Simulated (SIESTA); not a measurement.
# Worked example: self-consistent single point of As (R-3m, 2 atoms in the cell) in SIESTA

Level of theory: GGA PBE, numerical atomic orbitals TZP, PseudoDojo PBE standard norm-conserving potentials (rewritten from UPF to PSML) run with SIESTA.

Input:

```
# files in the folder: As.psml (PseudoDojo PBE standard)
SystemName  As
SystemLabel As

NumberOfAtoms                2
NumberOfSpecies              1
%block ChemicalSpeciesLabel
  1 33 As
%endblock ChemicalSpeciesLabel
LatticeConstant              4.153396 Ang
%block LatticeVectors
     0.890540175   -0.454904854    0.000000000
     0.890540175    0.454904854    0.000000000
     0.658165992    0.000000000    0.752872830
%endblock LatticeVectors
AtomicCoordinatesFormat      Bohr
%block AtomicCoordinatesAndAtomicSpecies
     4.436228347   -0.000000000    1.369240873  1
    14.799170158    0.000000000    4.567760510  1
%endblock AtomicCoordinatesAndAtomicSpecies

XC.functional                GGA
XC.authors                   PBE
PAO.BasisSize                TZP
PAO.EnergyShift              0.01 Ry
MeshCutoff                   350 Ry
%block kgrid.MonkhorstPack
    4   0   0  0.0
    0   4   0  0.0
    0   0   4  0.0
%endblock kgrid.MonkhorstPack
OccupationFunction           FD
ElectronicTemperature        0.1 eV

MaxSCFIterations             150
SCF.Mixer.Method             Pulay
SCF.Mixer.Weight             0.1
SCF.Mixer.History            6
SCF.DM.Tolerance             1.0E-05
Diag.ParallelOverK           true
WriteForces                  true
```

Log, with long lists cut:

```
reinit: Reading from file input.fdf

reinit: System Name: As
reinit: System Label: As

coor:   Atomic-coordinates input format  =     Cartesian coordinates
coor:                                            (in Bohr units)

siesta: Atomic coordinates (Bohr) and species
siesta:      4.43623  -0.00000   1.36924  1        1
siesta:     14.79917   0.00000   4.56776  1        2

siesta: System type = bulk

initatomlists: Number of atoms, orbitals, and projectors:      2    44    36

siesta: ******************** Simulation parameters ****************************
redata: Spin configuration                          = none
redata: Time-Reversal Symmetry                      = T
redata: Number of Atomic Species                    =        1
redata: Mesh Cutoff                                 =   350.0000 Ry
redata: Net charge of the system                    =     0.0000 |e|
redata: Min. number of SCF Iter                     =        0
redata: Max. number of SCF Iter                     =      150
redata: SCF convergence failure will abort job
redata: SCF mix quantity                            = Hamiltonian
redata: Mix DM or H after convergence               =   F
redata: Recompute H after scf cycle                 =   F
redata: Mix DM in first SCF step                    =   T
redata: No kicks to SCF
redata: DM Mixing Weight for Kicks                  =     0.5000
redata: Require Harris convergence for SCF          =   F
redata: Harris energy tolerance for SCF             =     0.000100 eV
redata: Require DM convergence for SCF              =   T
redata: DM tolerance for SCF                        =     0.000010
redata: Require EDM convergence for SCF             =   F
redata: EDM tolerance for SCF                       =     0.001000 eV
redata: Require H convergence for SCF               =   T
redata: Hamiltonian tolerance for SCF               =     0.001000 eV
redata: Require (free) Energy convergence for SCF   =   F
redata: (free) Energy tolerance for SCF             =     0.000100 eV
redata: Using DFT-D3 dispersion                     =   F
redata: Using Saved Data (generic)                  =   F
redata: Method of Calculation                       = Diagonalization
redata: Electronic Temperature                      =  1160.4518 K
redata: Number of TDED substeps                     =        3
redata: Dynamics option                             = Single-point calculation
redata: Save all siesta data in one NC              =   F
redata: ***********************************************************************

%block SCF.Mixers
  Pulay
%endblock SCF.Mixers

%block SCF.Mixer.Pulay
  # Mixing method
  method pulay
  variant stable

  # Mixing options
  weight 0.1000
  weight.linear 0.1000
  history 6
%endblock SCF.Mixer.Pulay

DM_history_depth set to one: no extrapolation allowed by default for geometry relaxation
Size of DM history Fstack: 1
Total number of electrons:    30.000000
Total ionic charge:    30.000000

* ProcessorY, Blocksize:    1  45

* Orbital distribution balance (max,min):    44    44

k-point displ. along   1 input, could be:     0.00    0.50
k-point displ. along   2 input, could be:     0.00    0.50
k-point displ. along   3 input, could be:     0.00    0.50
 Kpoints in:           48 . Kpoints trimmed:           44

siesta: k-grid: Number of k-points = 44
siesta: k-points from Monkhorst-Pack grid
siesta: k-cutoff (effective) =     7.558 Ang
siesta: k-point supercell and displacements
siesta: k-grid:     4     0     0      0.000
siesta: k-grid:     0     4     0      0.000
siesta: k-grid:     0     0     4      0.000

diag: Algorithm                                     = D&C
diag: Parallel over k                               =   F
diag: Use parallel 2D distribution                  =   F
diag: Parallel block-size                           = 45
diag: Parallel distribution                         =     1 x     1
diag: Used triangular part                          = Lower
diag: Absolute tolerance                            =  0.100E-15
diag: Orthogonalization factor                      =  0.100E-05
diag: Memory factor                                 =  1.0000

superc: Internal auxiliary supercell:     5 x     5 x     5  =     125
superc: Number of atoms, orbitals, and projectors:    250   5500   4500

                        Single-point calculation

superc: Internal auxiliary supercell:     5 x     5 x     5  =     125
superc: Number of atoms, orbitals, and projectors:    250   5500   4500

outcell: Unit cell vectors (Ang):
        3.698766   -1.889400    0.000000
        3.698766    1.889400    0.000000
        2.733624    0.000000    3.126979

outcell: Cell vector modules (Ang)   :    4.153396    4.153396    4.153396
outcell: Cell angles (23,13,12) (deg):     54.1176     54.1176     54.1176
outcell: Cell volume (Ang**3)        :     43.7055
new_DM -- step:     1
Initializing Density Matrix...

Attempting to read DM from file... Failed...
DM filled with atomic data:

InitMesh: MESH = 40 x 40 x 40 = 64000
InitMesh: Mesh cutoff (required, used) =   350.000   354.020 Ry

stepf: Fermi-Dirac step function

        iscf     Eharris(eV)        E_KS(eV)     FreeEng(eV)     dDmax    Ef(eV) dHmax(eV)
   scf:    1    -5772.003092    -5770.041283    -5770.053746  0.960674 -3.186955  1.886259
   scf:    2    -5770.084231    -5770.063147    -5770.075981  0.005934 -3.229475  1.641629
   scf:    3    -5770.139175    -5770.112884    -5770.127133  0.033683 -3.448836  0.221303
   scf:    4    -5770.117978    -5770.115899    -5770.129576  0.015477 -3.475990  0.045156
   scf:    5    -5770.115960    -5770.115931    -5770.129608  0.000734 -3.471735  0.017398
   scf:    6    -5770.115887    -5770.115910    -5770.129623  0.000727 -3.462503  0.000538
   scf:    7    -5770.115902    -5770.115906    -5770.129623  0.000038 -3.462445  0.000295
   scf:    8    -5770.115910    -5770.115908    -5770.129623  0.000021 -3.462482  0.000027
   scf:    9    -5770.115909    -5770.115909    -5770.129623  0.000002 -3.462484  0.000022

SCF Convergence by DM+H criterion
max |DM_out - DM_in|         :     0.0000022758
max |H_out - H_in|      (eV) :     0.0000223471
SCF cycle converged after 9 iterations

Using DM_out to compute the final energy and forces

siesta: E_KS(eV) =            -5770.1159

siesta: E_KS - E_eggbox =     -5770.1159

siesta: Atomic forces (eV/Ang):
     1    0.091444    0.000000    0.028226
     2   -0.093692    0.000000   -0.028920
   Tot   -0.002248    0.000000   -0.000694
   Max    0.093692
   Res    0.055936    sqrt( Sum f_i^2 / 3N )
   Max    0.093692    constrained

Stress tensor Voigt[x,y,z,yz,xz,xy] (kbar):      -12.80      -58.30      -53.97        0.00       14.04       -0.00
(Free)E + p*V (eV/cell)    -5768.9923
Target enthalpy (eV/cell)    -5770.1296

siesta: Program's energy decomposition (eV):
siesta: Ebs     =      -882.929140
siesta: Eions   =      5970.801903
siesta: Ena     =       179.141372
siesta: Ekin    =      4152.144522
siesta: Enl     =     -2848.508198
siesta: Eso     =         0.000000
siesta: Edftu   =         0.000000
siesta: DEna    =        10.655773
siesta: DUscf   =         0.216842
siesta: DUext   =         0.000000
siesta: Ex      =     -1226.657779
siesta: Ec      =       -66.306538
siesta: Exc     =     -1292.964317
siesta: Eharris =     -5770.115909
siesta: Etot    =     -5770.115909
siesta: FreeEng =     -5770.129623

siesta: Atomic forces (eV/Ang):
siesta:      1    0.091444    0.000000    0.028226
siesta:      2   -0.093692    0.000000   -0.028920
siesta: ----------------------------------------
siesta:    Tot   -0.002248    0.000000   -0.000694

siesta: Stress tensor (static) (eV/Ang**3):
siesta:    -0.007989    0.000000    0.008766
siesta:    -0.000000   -0.036391   -0.000000
siesta:     0.008766    0.000000   -0.033685

siesta: Cell volume =         43.705463 Ang**3

siesta: Pressure (static):
siesta:                Solid            Molecule  Units
siesta:           0.00028341          0.00032960  Ry/Bohr**3
siesta:           0.02602175          0.03026219  eV/Ang**3
siesta:          41.69144671         48.48536905  kBar
```

The run converged in 9 iterations.

The starting cell has typed, rounded lattice constants, without a prior relaxation at this level. Its lattice was rescaled by up to half a per cent. One atom was moved a little off its site on purpose. Values carry the incompleteness of an atom-centred basis. With a pressure of about 4 GPa the cell is away from its equilibrium volume at this level.
